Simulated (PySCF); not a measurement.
A structure optimised at ωB97X-D3(BJ)/def2-SVP, used in a PySCF frequency run:

```
Si
F 1 1.6337
H 1 1.4892 2 107.86
C 1 1.8658 3 111.42 2 -117.59
H 4 1.1014 1 111.08 3 61.56
H 4 1.1020 5 108.01 1 -121.72
H 4 1.1026 5 108.01 6 -116.70
C 1 1.8838 3 110.34 2 119.27
H 8 1.1036 1 107.95 3 -152.91
H 8 1.1051 9 106.64 1 116.59
C 8 1.5224 9 110.02 10 117.85
H 11 1.0990 8 112.40 9 -53.09
H 11 1.0994 12 108.31 8 123.59
Cl 11 1.7915 12 106.83 13 114.43
```

Problem. Write its SMILES and formula.

Solution. C[Si@H](F)CCCl, C3H8ClFSi

Problem. What are its rotational constants (standard atomic weights)?

Solution. 4.2324, 1.2420, 1.0326 GHz
